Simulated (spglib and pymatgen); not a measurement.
This cell was written in a non-standard basis with a shifted origin.

```
CELL_PARAMETERS angstrom
     -3.18200     0.00000     0.00000
      1.59100     4.89888     0.00000
     -1.59100     4.89888    -7.32723
ATOMIC_POSITIONS crystal
  Ca 0.57864 0.88032 0.76691
  Ca 0.58212 0.38728 0.26691
  Ir 0.58038 0.63380 0.51691
  Ir 0.08038 0.13380 0.01691
  O  0.40368 0.83178 0.06829
  O  0.00644 0.43454 0.46553
  O  0.75708 0.43582 0.96553
  O  0.15432 0.83306 0.56829
  O  0.91016 0.04336 0.26691
  O  0.25060 0.22424 0.76691
```

Q: Reduce this cell to its standard setting and name the space group.

A: Orthorhombic, point group mmm, Pearson symbol oS20; the primitive cell holds 10 atoms. Sites, in one of the equivalent choices of origin:

Space group Cmcm (No. 63); a = 3.1820 Å, b = 9.7978 Å, c = 7.3272 Å, α = 90.00°, β = 90.00°, γ = 90.00°

```
atom  site  symmetry       x       y       z
----  ----  --------  ------  ------  ------
Ca      4c       m2m  0.0000  0.2517  0.2500
Ir      4b     2/m..  0.0000  0.5000  0.0000
O       8f       m..  0.0000  0.1253  0.5514
O       4c       m2m  0.0000  0.5798  0.2500
```

Structure: Materials Project mp-4243, relaxed with DFT. Worked out with spglib and pymatgen to 0.01 Å.
